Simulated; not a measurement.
# Is CoAu in the L11 ordering a stable metal?, part 2 of 3

Question: is the lattice of CoAu in the L11 ordering stable, and if so, what are its coupling constant and resistivity?

DFT PBE, scalar-relativistic, plane waves, PAW.

So far. Step 2 (Rough relaxation): The largest force is now zero by symmetry and the largest stress component 0.089 GPa. The relaxed cell has a = 2.787, c = 13.225 Å (conventional setting).

The structure was built from a prototype and need not be the compound's stable phase.

**3. Relaxation**

The structure is brought to rest under this functional.

input.yaml reads:

```yaml
crystal:
  lattice:
    - [3.8588323155, 1.8883530704, 1.8883530704]
    - [1.8883530704, 3.8588323155, 1.8883530704]
    - [1.8883530704, 1.8883530704, 3.8588323155]
  atoms:
    - { symbol: Au, position: [0.0, 0.0, 0.0] }
    - { symbol: Co, position: [0.5, 0.5, 0.5], spin: 2.07 }
kpoints:
  mp_grid: { grid: [12, 12, 12] }
hamiltonian:
  xc: pbe
scf:
  occupations: { method: gaussian, width: 0.1 }
output:
  forces: true
  stress: true
  eigenvalues: true
  populations: true
  write_density: true
  write_potential: true
  elf: true
  volumetric_format: npy
magnetization:
  spin_polarized: true
relax:
  adjacent_minimum: "off"
  f_tol: 0.005
  max_steps: 80
  cell: { stress_tol: 0.05 }
```

Command:

```console
$ dft run input.yaml --threads 4 --pin off --max-ram 8192MiB --backend cpu --events-out ev --progress --plain --runs-dir out
```

Numbers of over 12 decimals in the logs are rounded to 6 here.

Log:

```text
[the first part of the log is left out]
  E_aug_tail   = 0.001484  (compensation charges beyond the density's cutoff)
  E_ewald      = -5495.861667
  E_smearing   = -0.012673  (= −TS)
  E_closure    = 0.000000  (closes the sum)
  Σ components = -18274.837417   (vs F -18274.837417, Δ=0.00e0)
[...]
--- Stress (GPa, compression-positive) ---
       -0.001290      -0.007380      -0.007380
       -0.007380      -0.001290      -0.007380
       -0.007380      -0.007380      -0.001290
  P = ⅓ Tr σ = -0.0013 GPa (-0.013 kbar)
--- Band table (eV; the first three rows and the last of 378) ---
[...]
--- Relaxed structure (3 steps of the walk, 3 accepted, 1 SCFs on fresh bases) ---
[...]
cell:  # Å, volume = 29.5789 Å³
    - [3.855652, 1.886574, 1.886574]
    - [1.886574, 3.855652, 1.886574]
    - [1.886574, 1.886574, 3.855652]
  atoms:
    - { symbol: Au, position: [0, 0, 0] }
    - { symbol: Co, position: [0.5, 0.5, 0.500000] }
--- Löwdin populations: 2 sites ---
  site symbol       q [e]    m [muB]
     0     Au     18.7927     0.0466
     1     Co     16.7676     1.7939
  spilling = 0.012216 (of n_electrons = 36.000000)
```

Elapsed: 25 s, on 4 threads of Arm Neoverse V1, shared host; peak memory 0.53 GiB; 93 s of CPU time.

Little changed from the start: no atom moved by 0.005 Å and no cell edge by 0.1 %.

This step gave:

```
magnetization          : 1.749 μB
absolute magnetization : 2.004 μB
site moments           : 0.01987, 1.829 μB
pressure               : -0.001290 GPa
volume per atom        : 14.79 Å³
```

Spin density in the ac plane of the conventional cell at fractional y = 0.000, with atoms of Au and Co within 0.2 Å of it.

Ten even steps from '0' (0.0 e/Å³) to '9' (4.7 e/Å³), each cell a mean:
```
00000000000000
00000000000000
00000000000000
00000000000000
00000000000000
00000000000000
00000000000000
00000000000000
00000000000000
00000000000000
00000000000000
96200000000037
53100000000014
00000000000000
00000000000000
00000000000000
00000000000000
00000000000000
00000000000000
00000000000000
00000000000000
00000000000000
00000000000000
00000000000000
```
Columns run along a (2.8 Å), rows up along c (13.2 Å), edges of the conventional cell, whose origin can differ from the input's. Atoms in or near the plane, at fractional coordinates: Au at (0.00, 0.00), Co at (0.00, 0.50).

Electrostatic potential energy in the ac plane of the conventional cell at fractional y = 0.000, with atoms of Au and Co within 0.2 Å of it. With pseudopotentials it is smooth inside the atoms' cores, unlike the true potential.

Values in eV, 24 rows by 14 columns, each cell a mean:
```
-31 -31 -28 -18  -2  11  17  18  16   9  -6 -22 -29 -31
 -3  -1   4  11  16  18  19  20  19  18  15   9   3  -1
 20  20  19  19  18  17  16  16  16  17  19  19  19  20
 21  21  20  18  14   9   4   2   5  10  15  18  20  21
 21  21  20  18  15  11   8   6   8  12  16  19  20  21
 22  22  21  20  19  18  17  17  17  18  20  21  21  22
 21  21  20  19  17  14  12  11  12  15  17  19  20  21
 20  19  18  14   7   0  -6  -8  -5   1  10  15  18  19
 20  19  18  15  10   4  -1  -3   0   5  12  16  18  20
 18  18  19  18  18  17  16  16  16  17  18  18  19  18
 -9  -6   0   9  16  19  20  20  20  18  14   7  -1  -7
-32 -32 -30 -17   3  14  19  20  18  13  -2 -21 -31 -32
-31 -30 -25 -10   7  16  19  20  19  15   3 -14 -26 -30
  4   6  10  15  18  19  20  20  20  19  17  14   9   6
 20  19  19  18  16  14  12  12  13  15  17  18  19  20
 20  19  17  14   8   0  -6  -8  -5   1   9  15  18  19
 20  20  18  15  10   4  -1  -3   0   5  12  16  19  20
 21  21  21  20  18  17  16  15  16  17  19  20  21  21
 22  21  21  20  19  17  16  15  16  17  19  20  21  22
 21  21  20  18  14   9   4   2   5  10  15  18  20  21
 21  21  20  18  15  11   8   6   8  12  16  19  20  21
 17  17  18  18  19  19  18  18  18  19  19  18  18  17
-16 -13  -7   3  12  17  19  20  19  16  10   0  -9 -14
-31 -32 -31 -24  -7   9  16  17  15   7 -11 -27 -32 -31
```
Columns run along a (2.8 Å; values clipped at the 3rd and 97th percentile), rows up along c (13.2 Å), edges of the conventional cell, whose origin can differ from the input's. Atoms in or near the plane, at fractional coordinates: Au at (0.00, 0.00), Co at (0.00, 0.50).

ELF in the ac plane of the conventional cell at fractional y = 0.000, with atoms of Au and Co within 0.2 Å of it. It is the smooth field of the valence electrons, not physical close to the nuclei.

Values, 24 rows by 14 columns, each cell a mean:
```
0.63 0.61 0.56 0.48 0.39 0.30 0.24 0.23 0.25 0.31 0.41 0.50 0.57 0.61
0.40 0.39 0.36 0.32 0.28 0.25 0.22 0.21 0.22 0.25 0.29 0.33 0.37 0.39
0.30 0.29 0.27 0.24 0.20 0.17 0.15 0.15 0.16 0.18 0.21 0.25 0.28 0.29
0.30 0.28 0.24 0.19 0.16 0.17 0.18 0.19 0.18 0.17 0.17 0.20 0.25 0.28
0.25 0.24 0.22 0.18 0.16 0.16 0.17 0.17 0.17 0.16 0.17 0.19 0.22 0.24
0.19 0.19 0.20 0.21 0.21 0.21 0.21 0.21 0.21 0.21 0.21 0.20 0.20 0.19
0.17 0.18 0.20 0.23 0.26 0.29 0.31 0.31 0.30 0.28 0.25 0.22 0.20 0.18
0.20 0.21 0.23 0.27 0.32 0.37 0.41 0.42 0.40 0.36 0.30 0.25 0.22 0.21
0.23 0.23 0.24 0.26 0.30 0.35 0.39 0.40 0.38 0.34 0.29 0.25 0.23 0.23
0.20 0.21 0.22 0.23 0.25 0.26 0.28 0.28 0.27 0.26 0.24 0.23 0.21 0.20
0.34 0.29 0.22 0.17 0.17 0.20 0.24 0.25 0.23 0.19 0.17 0.19 0.25 0.31
0.87 0.81 0.61 0.35 0.19 0.17 0.22 0.25 0.21 0.17 0.22 0.41 0.66 0.83
0.73 0.66 0.49 0.28 0.18 0.17 0.22 0.25 0.21 0.17 0.19 0.32 0.52 0.69
0.23 0.21 0.19 0.18 0.19 0.22 0.25 0.26 0.24 0.22 0.19 0.17 0.19 0.21
0.22 0.22 0.23 0.24 0.26 0.28 0.30 0.31 0.30 0.28 0.26 0.24 0.23 0.22
0.22 0.22 0.23 0.26 0.32 0.37 0.41 0.43 0.41 0.37 0.30 0.26 0.23 0.22
0.19 0.20 0.22 0.25 0.30 0.35 0.38 0.39 0.37 0.34 0.29 0.25 0.22 0.20
0.17 0.18 0.20 0.22 0.25 0.27 0.28 0.28 0.28 0.26 0.24 0.22 0.19 0.18
0.21 0.20 0.20 0.19 0.18 0.18 0.18 0.18 0.18 0.18 0.19 0.20 0.20 0.21
0.26 0.25 0.22 0.19 0.17 0.17 0.19 0.19 0.18 0.16 0.16 0.19 0.23 0.26
0.30 0.29 0.25 0.20 0.16 0.16 0.16 0.17 0.16 0.16 0.17 0.21 0.26 0.29
0.30 0.30 0.29 0.26 0.23 0.20 0.17 0.16 0.18 0.20 0.24 0.27 0.29 0.30
0.47 0.45 0.42 0.37 0.31 0.26 0.23 0.22 0.24 0.27 0.32 0.38 0.43 0.46
0.70 0.66 0.59 0.52 0.41 0.31 0.25 0.23 0.25 0.33 0.44 0.54 0.61 0.67
```
Columns run along a (2.8 Å), rows up along c (13.2 Å), edges of the conventional cell, whose origin can differ from the input's. Atoms in or near the plane, at fractional coordinates: Au at (0.00, 0.00), Co at (0.00, 0.50).

The largest force is now zero by symmetry and the largest stress component 0.0074 GPa.

**4. Relaxing tightly for phonons**

No force is left; the cell is relaxed once more with another smearing and tight thresholds.

input.yaml reads:

```yaml
crystal:
  lattice:
    - [3.8556524319, 1.8865744894, 1.8865744894]
    - [1.8865744894, 3.8556524319, 1.8865744894]
    - [1.8865744894, 1.8865744894, 3.8556524319]
  atoms:
    - { symbol: Au, position: [0.0, 0.0, 0.0] }
    - { symbol: Co, position: [0.5, 0.5, 0.5], spin: 2.01 }
kpoints:
  mp_grid: { grid: [12, 12, 12] }
hamiltonian:
  xc: pbe
scf:
  occupations: { method: gaussian, width: 0.15 }
output:
  forces: true
  stress: true
  eigenvalues: true
  populations: true
magnetization:
  spin_polarized: true
relax:
  adjacent_minimum: "off"
  f_tol: 0.001
  max_steps: 60
  cell: { stress_tol: 0.01 }
```

Log:

```text
[the first part of the log is left out]
  E_aug_tail   = 0.001484  (compensation charges beyond the density's cutoff)
  E_ewald      = -5495.322675
  E_smearing   = -0.028452  (= −TS)
  E_closure    = 0.000000  (closes the sum)
  Σ components = -18274.845308   (vs F -18274.845308, Δ=0.00e0)
[...]
--- Stress (GPa, compression-positive) ---
       -0.000783       0.002263       0.002263
        0.002263      -0.000783       0.002263
        0.002263       0.002263      -0.000783
  P = ⅓ Tr σ = -0.0008 GPa (-0.008 kbar)
--- Band table (eV; the first three rows and the last of 378) ---
[...]
--- Relaxed structure (3 steps of the walk, 3 accepted, 1 SCFs on fresh bases) ---
[...]
cell:  # Å, volume = 29.5877 Å³
    - [3.856170, 1.886969, 1.886969]
    - [1.886969, 3.856170, 1.886969]
    - [1.886969, 1.886969, 3.856170]
  atoms:
    - { symbol: Au, position: [0, 0, 0] }
    - { symbol: Co, position: [0.5, 0.5, 0.500000] }
--- Löwdin populations: 2 sites ---
  site symbol       q [e]    m [muB]
     0     Au     18.7928     0.0474
     1     Co     16.7677     1.7960
  spilling = 0.012206 (of n_electrons = 36.000000)
```

The job ended after 24 s (4 threads; peak memory 0.53 GiB).

Little changed from the start: no atom moved by 0.005 Å and no cell edge by 0.1 %.

Numbers from this step:

```
magnetization : 1.753 μB
site moments  : 0.02089, 1.830 μB
pressure      : -7.83e-4 GPa
```

The largest force is now zero by symmetry and the largest stress component 0.0023 GPa, small enough for phonons.

**5. Phonons by linear response: q 2×2×2, k 6×6×6**

Before any scattering is computed, the phonons show whether the structure is a minimum.

input.yaml reads:

```yaml
crystal:
  lattice:
    - [3.8561701103, 1.8869692054, 1.8869692054]
    - [1.8869692054, 3.8561701103, 1.8869692054]
    - [1.8869692054, 1.8869692054, 3.8561701103]
  atoms:
    - { symbol: Au, position: [0.0, 0.0, 0.0] }
    - { symbol: Co, position: [0.5, 0.5, 0.5], spin: 2.01 }
kpoints:
  mp_grid: { grid: [6, 6, 6] }
hamiltonian:
  xc: pbe
scf:
  occupations: { method: gaussian, width: 0.15 }
output:
  eigenvalues: true
  populations: true
magnetization:
  spin_polarized: true
phonons:
  method: dfpt
  qmesh: [2, 2, 2]
  temperatures: { t_max: 1000, t_step: 50 }
  qpath:
    path:
      - [[0.0, 0.0, 0.0], [0.5, 0.5, 0.5], [0.81113106, 0.18886894, 0.5]]
      - [[0.5, -0.18886894, 0.18886894], [0.5, 0.0, 0.0], [0.0, 0.0, 0.0], [0.34443447, -0.34443447, 0.0]]
      - [[0.65556553, 0.0, 0.34443447], [0.5, 0.0, 0.5], [0.0, 0.0, 0.0]]
    npoints: 10
```

Log:

```text
[...]
Crystal: 2 atoms, lattice volume = 29.588 Å³
Basis set: ecut = 420 eV, 567 PW (Γ), exchange–correlation on 64×64×64 points (8 copies of the dense FFT grid, shifted against one another)
Bands: 24, of which v1, the nominal top of the filled ones, is band 18 counted from 1 (17 counted from 0)
Symmetry: 12 space group operations
[...]
k-points: 32 of 216
[...]
Starting moments: Σ|m| = 2.01 μB on 1 of 2 sites
[...]
SCF 1 converged in 13 iterations: F = -18274.811007 eV  dr2 = 7.98e-10
[...]
a single point of the input's cell can leave the moments in the input for a lower state (scf.lower_state_search): this run first made a single point of its cell. This run's own SCFs start from the density of the state that the single point found, with the moments in the input. The single point stayed on the moments in the input.
[...]
Stability of the state it starts from, as read at its close in the collinear treatment: not read negative (Ritz values of 1 − χ₀K, real part plus size of imaginary part, from 0.55 to 0.72, by its mixing steps under the symmetry group of the SCF that read it); its run was given moments
[...]
SCF iter   7: F=-18274.811007 eV  HF=-18274.811007 eV  |F-HF|=7.28e-12  |Δ(HF+E_count)|=  3.64e-12  Δρ=5.33e-8 (↑5.33e-8 ↓3.48e-8)  dr2=1.34e-12  dr2_m=4.82e-14  M=1.605 μB ∫|m|=1.931 μB  ethr=1.00e-12  ⟨swp⟩=3.6  Hψ=5639  notcnv=0
SCF 2 converged in 7 iterations: F = -18274.811007 eV  dr2 = 1.34e-12
[...]
SCF iter   4: F=-18274.811007 eV  HF=-18274.811007 eV  |F-HF|=1.46e-11  |Δ(HF+E_count)|=    0.00e0  Δρ=1.36e-7 (↑7.03e-8 ↓1.36e-7)  dr2=9.99e-12  dr2_m=3.40e-13  M=1.605 μB ∫|m|=1.931 μB  ethr=1.00e-12  ⟨swp⟩=1.6  Hψ=3680  notcnv=0
SCF 3 converged in 4 iterations: F = -18274.811007 eV  dr2 = 9.99e-12
phonons: the bands overlap, so this run is a metal and interpolates without the dipole-dipole term. If the crystal is really an insulator or semiconductor, its LO-TO splitting is missing
NSCF: frozen V_eff on 32 k-points
WARN: eigensolver did not converge (σ=↑ k=26): 1 band(s) unlocked after 20 sweeps at ethr=1.30e-12 eV (storage-precision floor; scheduled 1.00e-12 eV) (lowest unlocked band 23, counted from 0; max residual 8.85e-6 eV among the unlocked bands, 8.85e-6 eV over every band; other slots of this pass that fall short are told together in one closing line; warning suppressed until the next SCF loop or pass starts)
WARN: eigensolver did not converge in 2 slots of this pass, the one above among them; of largest residual over every band (σ=↓ k=31): 1 band(s) unlocked (lowest unlocked band 23, counted from 0; max residual 6.88e-5 eV among the unlocked bands, 6.88e-5 eV over every band); of lowest unlocked band (σ=↑ k=26): band 23
[...]
DFPT response loops at q = (0, 0, 0) (fractional): preconditioner auto → Kerker (q_TF=auto, 2.819 Å⁻¹) (partly filled bands, converged f_vac=0.000); β = 1.00, the filter's whole step (`scf.mixing.beta` (0.30) is not read by the response loops under this deck's `scf.mixing.preconditioner`; to damp them name `kerker` or `kerker_dos`, under which they read `scf.mixing.beta`, and type it under 1.00, their step now; both keys bind the ground state too); Broyden in place of MSR1
[...]
SCF converged after 7 iterations
Magnetization: 1.6049 μB (18.8025 up, 17.1975 down)
Absolute magnetization: 1.9338 μB (∫|ρ↑−ρ↓|, with the PAW one-centre terms)
[...]
Per-site moments (μB) at R_I (Å): [(-0.020866, 1.124902), (1.736178, 1.124902)]
Free energy (F): -18274.811007 eV
[...]
Internal energy: -18274.783081 eV  (E = F + TS)
E sigma→0 (E₀):  -18274.797044 eV
Entropy (-TS):   -0.027926 eV (-13.963 meV/atom)
Fermi energy:    18.783681 eV
[...]
--- Band table (eV; the first three rows and the last of 64) ---
  k-point 0 ↑: bands = [... 14 lower, 16.0219, 16.8588, 16.8588, 17.4146, 17.4146, 18.1723, 23.2516, 33.7385, ... 2 higher]
  k-point 1 ↑: bands = [... 14 lower, 16.1539, 16.3897, 16.7168, 17.0222, 17.2988, 20.3670, 23.6759, 31.9033, ... 2 higher]
  k-point 2 ↑: bands = [... 14 lower, 15.8668, 16.0934, 16.9913, 17.2420, 17.5012, 22.3697, 25.2233, 26.6332, ... 2 higher]
  k-point 31 ↓: bands = [... 14 lower, 15.6191, 17.3773, 18.1803, 18.1803, 18.9892, 18.9892, 30.5388, 32.4483, ... 2 higher]
--- Phonons (Γ-DFPT): 2 representative perturbations + reference (Σ response iterations 6) ---
  ASR residual: 6.665e-5 → 0.000e0 eV/Å²; symmetrization residual: 7.269e-6 eV/Å²
  ASR residual per site (eV/Å²): 5.25e-5 6.67e-5
  Γ frequencies (cm⁻¹): 0.00 0.00 0.00 105.77 105.77 213.79
--- Phonons (arbitrary-q DFPT): 4 irreducible q on the 2×2×2 mesh ---
  q = [0.0000, 0.0000, 0.0000] (star 1, of the zone-centre solve; hermiticity 3.84e-6, symmetrization 4.95e-13): -0.00 0.00 0.00 105.77 105.77 213.79
  q = [0.0000, 0.0000, -0.5000] (star 3, 4 solved perturbations in 360 linear systems a pass and spin channel, the states on 112 of 216 k-point pairs; hermiticity 1.19e-7, symmetrization 4.89e-13): 78.41 82.15 94.43 96.73 185.89 207.19
[...]
q = [-0.5000, -0.5000, -0.5000] (star 1, 2 solved perturbations on 68 of 216 k-point pairs; hermiticity 5.01e-12, symmetrization 1.52e-12): 50.87 50.87 98.34 98.34 106.53 196.51
  sum rule: each row above includes the acoustic sum rule's correction from the zone centre's row sums; it moved no ω² by more than (0.61 cm⁻¹)²
  mesh force constants: q→R imaginary residual 1.25e-17; ASR residual 6.665e-5 → 0.000e0 eV/Å²; symmetrization residual 5.329e-15 eV/Å²
  interpolated dispersion: 73 rows × 6 modes
  density of states and harmonic sums: on the 26×26×26 q-mesh, interpolated from the force constants of a 2×2×2 supercell (no non-analytic term)
  largest difference from the sums on the solved wave vectors: F 1.20e-1 eV, S 1.59e-4 and C_V 3.94e-5 eV/K
  zero-point energy: 0.042362 eV/cell   skipped modes (ω ≤ 0): 468, of them read as no rigid motion or as one in doubt: 465 (2.944e-1 modes/cell left out, lowest -53.97 cm⁻¹)   left out of the sums: 4.91e-2 of the cell's modes: C_V's classical limit lies that fraction below 3 k_B per atom; for a crystal, a wire or a layer, F and S can be off by more, and a phonons.interpolated_qmesh denser along its periods is the remedy for the sampling
--- Löwdin populations: 2 sites ---
  site symbol       q [e]    m [muB]
     0     Au     18.7750    -0.0009
     1     Co     16.7785     1.6996
  spilling = 0.012402 (of n_electrons = 36.000000)
```

Wall time 67 s (4 threads); peak memory 0.85 GiB; 4.3 min of CPU time.

The column dr2 measures how far the density is from self-consistency, as an energy; F and HF (Harris–Foulkes) agree once it is small.

This step gave:

* magnetization: 1.605 μB
* absolute magnetization: 1.934 μB
* site moments: -0.02087, 1.736 μB
* share of imaginary modes in the plain interpolation between solved wavevectors: 0.0486
* highest frequency, solved or plainly interpolated: 220 cm⁻¹

Solved on the 2×2×2 mesh alone; all other wavevectors are interpolated. The phonon branches at the labelled points (cm⁻¹):

| point | branch 1 | branch 2 | branch 3 | branch 4 | branch 5 | branch 6 |
| --- | --- | --- | --- | --- | --- | --- |
| Γ | 0 | 0 | 0 | 106 | 106 | 214 |
| halfway | 34 | 34 | 72 | 103 | 103 | 207 |
| T | 51 | 51 | 98 | 98 | 106 | 196 |
| halfway | 35 | 87 | 91 | 126 | 134 | 206 |
| H2 | -27 | 83 | 118 | 150 | 154 | 214 |
| jump to H0 | -27 | 83 | 118 | 150 | 154 | 214 |
| halfway | 53 | 78 | 109 | 123 | 176 | 209 |
| L | 78 | 82 | 94 | 97 | 186 | 207 |
| halfway | 61 | 65 | 82 | 103 | 139 | 210 |
| Γ | 0 | 0 | 0 | 106 | 106 | 214 |
| halfway | 48 | 82 | 84 | 110 | 148 | 210 |
| S0 | -22 | 82 | 118 | 152 | 153 | 213 |
| jump to S2 | -22 | 82 | 118 | 152 | 153 | 213 |
| halfway | -47 | 78 | 122 | 124 | 166 | 218 |
| F | -54 | 68 | 113 | 123 | 170 | 220 |
| halfway | 32 | 51 | 105 | 108 | 134 | 210 |
| Γ | 0 | 0 | 0 | 106 | 106 | 214 |

The phonon branches as a text plot (rows in cm⁻¹; labels by their first letter):

```
    214 |**        ********      ********************************
    203 |  **   ***        ******
    191 |    ***
    180 |                  *****
    169 |                **     *             ****  ******
    157 |           *****        *           *    **      *
    146 |          *  ***                   *    * *       *
    134 |         * **   **       *        *    *           *
    123 |        ***  **           *          **  ********   *
    112 |     ***   **  ****        *** ******  **   ************
    100 |********  *        **************    **            **  *
     89 |   *  ********       **           ***
     77 |       **     *************      * * ********        *
     66 |  *               *     ** *      *          *****
     54 |    *****                 * *   **                **  *
     43 | * *             *         *      *****             *
     32 |  *      *      *           *  ***     *           *** *
     20 |**                           * **       *             *
      9 |*         *                  * *                  *    *
     -3 |                              *
    -14 |               *
    -25 |           *  *                          *       *
    -37 |            **                            *
    -48 |                                           ******
         Γ    T       H|H    L         Γ         S|S   F        Γ
```

Lowest modes at the softest wavevector of the mesh. The modes at q = (0.500, 0.000, 0.500) (shares of kinetic energy by element, %) (negative means imaginary):

| mode | frequency (cm⁻¹) | Au % | Co % |
| --- | --- | --- | --- |
| 1 | -54.0 | 51 | 49 |
| 2 | 68.0 | 46 | 54 |
| 3 | 112.8 | 54 | 46 |
| 4 | 123.2 | 49 | 51 |
| 5 | 170.0 | 69 | 31 |
| 6 | 220.0 | 31 | 69 |

Displacements in mode 1 (-54.0 cm⁻¹), the largest set to 1, in the home cell:
```
Au1  0.37  0.34  0.37
Co2  0.36 -1.00  0.36
```

Displacements in mode 3 (112.8 cm⁻¹), the largest set to 1, in the home cell:
```
Au1  0.59  0.00 -0.59
Co2  1.00  0.00 -1.00
```

Among the solved wavevectors the lowest mode, translations apart, is -54 cm⁻¹, imaginary.

(Part 2 of 3 ends here.)

[Logs are printed without paths, hosts, clocks, repeated set-up lines and the standing remarks that a program may print on its own settings, such as how far it seeks lower states.]

[Hosts, paths, dates, database ids (printed as entryN), source tags and the programs' standing remarks are cut or masked in the printed files.]
